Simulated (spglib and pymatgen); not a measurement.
Space group P6₃/mmc (No. 194); a = b = 6.6029 Å, c = 4.9443 Å, α = β = 90.00°, γ = 120.00°

| atom | site | symmetry | x | y | z |
|---|---|---|---|---|---|
| Dy | 2d | -6m2 | 0.6667 | 0.3333 | 0.2500 |
| Hg | 6h | mm2 | 0.1659 | 0.3319 | 0.2500 |

In the conventional cell, repeated periodically, the Hg atom at (0.1659, 0.3319, 0.2500) of the first cell is replaced by Sc; no atom relaxes.

Task: Which space group has the crystal after this change?

Result: Orthorhombic, point group mm2 (order 4, from 24), Pearson symbol oS16. Geometry alone; nothing is said of energy. Sites in one of the equivalent settings:

Space group Amm2 (No. 38); a = 4.944 Å, b = 6.603 Å, c = 11.437 Å, α = 90.00°, β = 90.00°, γ = 90.00°

```
atom  site  symmetry       x       y       z
----  ----  --------  ------  ------  ------
Dy      2b       mm2  0.5000  0.5000  0.8333
Dy      2a       mm2  0.0000  0.0000  0.6667
Sc      2a       mm2  0.0000  0.0000  0.1659
Hg      2b       mm2  0.5000  0.5000  0.3341
Hg      4e       m..  0.5000  0.2489  0.0830
Hg      4d       m..  0.0000  0.2511  0.4170
```

The structure is the DFT-relaxed one (GGA, GGA+U or r2SCAN) of Materials Project entry mp-864994. (spglib and pymatgen; tolerance 0.01 Å.)
